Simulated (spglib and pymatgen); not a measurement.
**Na₂ZnS₂ structure problem**

An unreduced description of a crystal follows.

```xyz
10
Lattice="-7.4057 1.6393 4.1695 -3.6421 5.0754 1.3012 0.8624 -1.6481 -6.8041" Properties=species:S:1:pos:R:3 pbc="T T T"
Na    -4.2627     2.7970     0.5269
Na    -7.2545     2.6257     2.3576
Na    -2.8995     3.1654    -3.2045
Na    -3.6713    -0.0994    -2.1668
S     -9.1290     5.5261     3.3725
S     -5.6883     5.0717     1.3814
S     -1.4739     0.8907    -4.0590
S     -5.4389     2.0756    -1.8806
Zn    -7.7937     2.1178    -1.9390
Zn    -5.9119     3.8358    -3.3732
```

Task: What is the symmetry of this crystal? Give space group, standard cell and sites.

Result: Orthorhombic, point group mmm, Pearson symbol oI20; the primitive cell holds 10 atoms. Sites, in one of the equivalent choices of origin:

Space group Ibam (No. 72); a = 6.381 Å, b = 11.140 Å, c = 5.848 Å, α = β = γ = 90.00°

```csv
atom,site,symmetry,x,y,z
Na,8j,..m,0.3476,0.1418,0.0000
Zn,4a,222,0.0000,0.0000,0.2500
S,8j,..m,0.2860,0.3883,0.0000
```

Structure: Materials Project mp-8257, relaxed with DFT. By spglib and pymatgen, symprec 0.01 Å.
